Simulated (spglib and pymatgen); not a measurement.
**CrCoGe in P6₃/mmc**

Space group P6₃/mmc (No. 194); a = 4.1005 Å, b = 4.1005 Å, c = 5.1042 Å, α = 90.00°, β = 90.00°, γ = 120.00°

```json
[
 {"atom": "Cr", "site": "2a", "symmetry": "-3m.", "x": "0.0000", "y": "0.0000", "z": "0.0000"},
 {"atom": "Co", "site": "2c", "symmetry": "-6m2", "x": "0.3333", "y": "0.6667", "z": "0.2500"},
 {"atom": "Ge", "site": "2d", "symmetry": "-6m2", "x": "0.6667", "y": "0.3333", "z": "0.2500"}
]
```

The cell is strained by +3 % along [111]; perpendicular directions and fractional coordinates are kept.

Question: What space group results, and how do the sites split?

Answer: Monoclinic, point group 2/m (order 4, from 24), Pearson symbol mS12. Geometry alone; nothing is said of energy. Sites in one of the equivalent settings:

Space group C2/c (No. 15); a = 4.1492 Å, b = 7.1023 Å, c = 5.1978 Å, α = γ = 90.00°, β = 91.65°

```tsv
atom	site	symmetry	x	y	z
Cr	4a	-1	0.0000	0.0000	0.0000
Co	4e	2	0.0000	0.6667	0.2500
Ge	4e	2	0.0000	0.3333	0.2500
```

Coordinates from mp-10394 of the Materials Project (computed, not measured). Worked out with spglib and pymatgen to 0.01 Å.
